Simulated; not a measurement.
Worked example: self-consistent single point of GaP (F-43m, 2 atoms in the cell) in the unnamed code.

Method: PBE0, default PAW files made with PBE (plane waves; the unnamed code).

```
GaP
1.0
    0.00000     2.72581     2.72581
    2.72581     0.00000     2.72581
    2.72581     2.72581     0.00000
Ga P
1 1
Direct
  0.00000   0.00000   0.00000
  0.25000   0.25000   0.25000
```

Reference input (self-consistent single point, DFT, PBE0, plane waves, default PAW files made with PBE): basis.ecutwfc = 30.9 Ry; kpoints.mp_grid.grid = 8 8 8; hamiltonian.xc = pbe0; hamiltonian.pseudopotentials = {kind: paw} (the program's default PAW files); scf.occupations.method = gaussian; scf.occupations.width = 0.0007 Ry. This run's input differs from it in these lines:

Input for the unnamed code:
```diff
@@ -9,3 +9,3 @@
 basis:
-  ecutwfc: 30.9 Ry
+  ecutwfc: 27.9 Ry
 kpoints:
```

Output, abridged:

```
   [... inner SCF lines left out ...]
SCF 1 stopped early in 2 iterations: F = -4539.543656 eV  dr2 = 1.53e-4
Functional: x = 0.75 pbe(κ = 0.804, μ = 0.2195149727645171) + 0.25 exact, c = pbe(β = 0.06672455060314922)
Exchange kernel: α = 0.2500, full range, Wigner–Seitz truncation, v(0) = 26167.9641 eV·Å³, q-mesh 8×8×8, nearest image of the exchange supercell L = 30.84 Å, …
SCF 2 stopped early in 6 iterations: F = -4540.823655 eV  dr2 = 4.58e-6
hybrid outer 1: dexx = +1.148e-2 eV, tail = 2.85e-5 eV
Exchange kernel: α = 0.2500, full range, Wigner–Seitz truncation, v(0) = 26167.9641 eV·Å³, q-mesh 8×8×8, nearest image of the exchange supercell L = 30.84 Å, …
SCF 3 converged in 4 iterations: F = -4540.823620 eV  dr2 = 6.11e-9
hybrid outer 2: dexx = +9.803e-7 eV, tail = 3.44e-8 eV, Δε = 3.11e-3 eV (about 1.27e-4 eV left of the loop's levels)
hybrid SCF converged: 2 outer / 10 inner (+2 warm-up), last move |dexx| = 9.80e-7 eV, tail = 3.44e-8 eV
Stability not checked (fock_operator)
Free energy (F): -4540.823620 eV
Frozen-core exchange: fock
Internal energy: -4540.823620 eV  (E = F + TS)
E sigma→0 (E₀):  -4540.823620 eV
Fermi energy:    7.784381 eV
--- Forces (eV/Å), atoms counted from 1 ---
  atom   1  Ga     0.00000000    -0.00000000     0.00000000
  atom   2  P     -0.00000000     0.00000000     0.00000000
--- Stress (GPa, compression-positive) ---
        0.426941      -0.000000      -0.000000
        0.000000       0.426941       0.000000
       -0.000000       0.000000       0.426941
  P = ⅓ Tr σ = 0.4269 GPa (4.269 kbar)
  The stress holds the Pulay correction. Without it, at fixed plane waves, as pw.x and ABINIT print it: P = 0.2732 GPa
```

The run converged, with 12 iterations in all over 3 SCF loops. Against the reference run the free energy rises by 1.8 meV/atom, the pressure moves little (0.41 to 0.43 GPa) and the gap on the mesh stays at 2.947 eV.

The starting cell comes from a database of computed structures (which also holds hypothetical and non-ambient phases and stackings), without a prior relaxation at this level. The unnamed code's pressure includes its estimate of the finite-basis (Pulay) stress. The cutoff lies below the one recommended for these files.

Cost on one core of a shared machine: roughly 2 min.
